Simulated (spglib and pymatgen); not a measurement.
Space group P6₃/mmc (No. 194); a = 6.819 Å, b = 6.819 Å, c = 5.019 Å, α = 90.00°, β = 90.00°, γ = 120.00°

| atom | site | symmetry | x | y | z |
|---|---|---|---|---|---|
| Pr | 2d | -6m2 | 0.6667 | 0.3333 | 0.2500 |
| Hg | 6h | mm2 | 0.1611 | 0.3222 | 0.2500 |

**Question.** How many optical modes are there at Γ, of which symmetry, and which show in IR and Raman spectra?

**Answer.** Point group 6/mmm, 8 atoms in the primitive cell, 24 modes. Γ = A1g + A2g + 2B1g + E1g + 3E2g + 2A2u + B1u + B2u + 3E1u + E2u. Acoustic: A2u + E1u. IR active: A2u + 2E1u. Raman active: A1g + E1g + 3E2g. Silent: A2g + 2B1g + B1u + B2u + E2u. (Labels as in phonopy's character tables, standard setting.)

The structure is the DFT-relaxed one (GGA, GGA+U or r2SCAN) of Materials Project entry mp-861487. By spglib and pymatgen, symprec 0.01 Å.
